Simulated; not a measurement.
Input for the program: R-B3LYP/def2-TZVPPD on C2H6O (SMILES CCO). Files ending in .json are basis or fitting sets from the Basis Set Exchange.

Input for the program:
```yaml
crystal:
  periodic: [false, false, false]
  atoms:
    - {symbol: C, position_ang: [0.42236068, -1.21700475, 3.57296299]}
    - {symbol: C, position_ang: [0.90642626, 0.15318976, 3.13331288]}
    - {symbol: O, position_ang: [-0.14359920, 0.97347904, 2.62340476]}
    - {symbol: H, position_ang: [1.26000961, -1.82986960, 3.91369495]}
    - {symbol: H, position_ang: [-0.07654530, -1.73167019, 2.75111145]}
    - {symbol: H, position_ang: [-0.28500154, -1.13322780, 4.40296488]}
    - {symbol: H, position_ang: [1.41843862, 0.66189052, 3.95932507]}
    - {symbol: H, position_ang: [1.62125843, 0.06197307, 2.31428107]}
    - {symbol: H, position_ang: [-0.85017162, 1.00756986, 3.27760182]}
basis:
  gaussian:
    orbitals: def2-TZVPPD.json
hamiltonian:
  xc: {name: B3LYP}
scf: {lower_state_search: off}
```

Question: Give the final energy of this run.

Answer: -155.1146 hartree.

Question: How many basis functions does it have, and what does it roughly cost on one machine?

Answer: 216 functions; about 5 core-seconds (a rough figure).
